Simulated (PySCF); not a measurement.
Gas-phase reaction: 3 SnI4 + 3 SnO2 ⇌ 6 SnI2 + 2 O3

Energies from PySCF, thermal terms from the rigid-rotor harmonic-oscillator model, ideal gas at 1 bar. † marks an energy on the PBE0/def2-TZVP geometry and frequencies; other levels use their own. All species are closed-shell singlets. I, Sn: scalar-relativistic def2 core potential, no spin-orbit coupling. SnO2: computed as isolated molecules; such fragments, hydroxides, amides, oligomers or adducts are transient or little studied in the gas. The harmonic model lacks anharmonicity and excited electronic states, which grow with temperature; levels with a mode under 35 cm⁻¹ are left out. Strong static correlation: O3. Soft modes under 120 cm⁻¹ make the harmonic entropy rough for SnI4, SnI2.

```json
[
 {"level": "BLYP/def2-TZVP†", "ΔE electronic, kJ": "292", "ΔH°(298 K), kJ": "286", "ΔS°(298 K), J/K": "434", "ΔG°(2500 K), kJ": "-641"},
 {"level": "PBE/def2-SVP", "ΔE electronic, kJ": "142", "ΔH°(298 K), kJ": "135", "ΔS°(298 K), J/K": "422", "ΔG°(2500 K), kJ": "-766"},
 {"level": "PBE/def2-TZVP†", "ΔE electronic, kJ": "340", "ΔH°(298 K), kJ": "334", "ΔS°(298 K), J/K": "434", "ΔG°(2500 K), kJ": "-593"},
 {"level": "PBE0/def2-QZVP†", "ΔE electronic, kJ": "410", "ΔH°(298 K), kJ": "405", "ΔS°(298 K), J/K": "434", "ΔG°(2500 K), kJ": "-523"},
 {"level": "PBE0/def2-SVP†", "ΔE electronic, kJ": "158", "ΔH°(298 K), kJ": "153", "ΔS°(298 K), J/K": "434", "ΔG°(2500 K), kJ": "-775"}
]
```
ΔH° is lowest at PBE/def2-SVP and highest at PBE0/def2-QZVP†. No reference value is set beside these.
